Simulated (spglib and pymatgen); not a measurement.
Space group Pm-3m (No. 221); a = b = c = 4.1554 Å, α = β = γ = 90.00°

```json
[
 {"atom": "Tb", "site": "1a", "symmetry": "m-3m", "x": "0.0000", "y": "0.0000", "z": "0.0000"},
 {"atom": "Rh", "site": "3c", "symmetry": "4/mm.m", "x": "0.0000", "y": "0.5000", "z": "0.5000"},
 {"atom": "C", "site": "1b", "symmetry": "m-3m", "x": "0.5000", "y": "0.5000", "z": "0.5000"}
]
```

**Question.** Expand the sites to the full conventional cell.

**Answer.** 5 atoms, in fractional coordinates:

```tsv
atom	x	y	z
Tb	0.0000	0.0000	0.0000
Rh	0.0000	0.5000	0.5000
Rh	0.5000	0.0000	0.5000
Rh	0.5000	0.5000	0.0000
C	0.5000	0.5000	0.5000
```

Structure: Materials Project mp-542103, relaxed with DFT. (spglib and pymatgen; tolerance 0.01 Å.)
